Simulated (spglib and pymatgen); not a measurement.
Space group Pm-3m (No. 221); a = b = c = 4.0049 Å, α = β = γ = 90.00°

```csv
atom,site,symmetry,x,y,z
In,1a,m-3m,0.0000,0.0000,0.0000
Pd,3c,4/mm.m,0.0000,0.5000,0.5000
```

Question: Describe the stacking of atomic layers parallel to (110) and the surface mesh of an ideal cut.

Answer: Surface mesh 4.005 Å × 5.664 Å, angle 90.0°, area 22.68 Å². The stacking repeats (up to a lateral shift) every 2.832 Å. Layers (atoms within 0.1 Å grouped), per mesh:

```csv
layer,height (Å),atoms,gap to next (Å)
1,0.00,Pd2,1.42
2,1.42,In Pd,1.42
```

The structure is the DFT-relaxed one (GGA, GGA+U or r2SCAN) of Materials Project entry mp-31337. Analysis: spglib and pymatgen, 0.01 Å.
